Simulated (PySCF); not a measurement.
Gas-phase reaction: Ge2H6 + 4 HF = 2 GeF2 + 5 H2

Method: PySCF energies plus ideal-gas RRHO corrections (1 bar). † marks an energy on the PBE0/def2-TZVP geometry and frequencies. CCSD(T) freezes the core. All species are closed-shell singlets. Ge: all electrons, no relativistic terms. CCSD(T) isn't extrapolated to the basis-set limit.

PBE0/def2-QZVP† gives ΔH°(298 K) = -75 kJ.

Q: What do ωB97X-V/def2-TZVP†, CCSD(T)/def2-TZVPP†, M06-2X/def2-TZVP† give?

A: ωB97X-V/def2-TZVP†: -138 kJ; CCSD(T)/def2-TZVPP†: -76 kJ; M06-2X/def2-TZVP†: -197 kJ. For scale, ΔH°(298 K) is -75 kJ at this level, -159 kJ at ωB97M-V/def2-TZVP†, and runs from -330 to -68 kJ over the 19 levels computed.
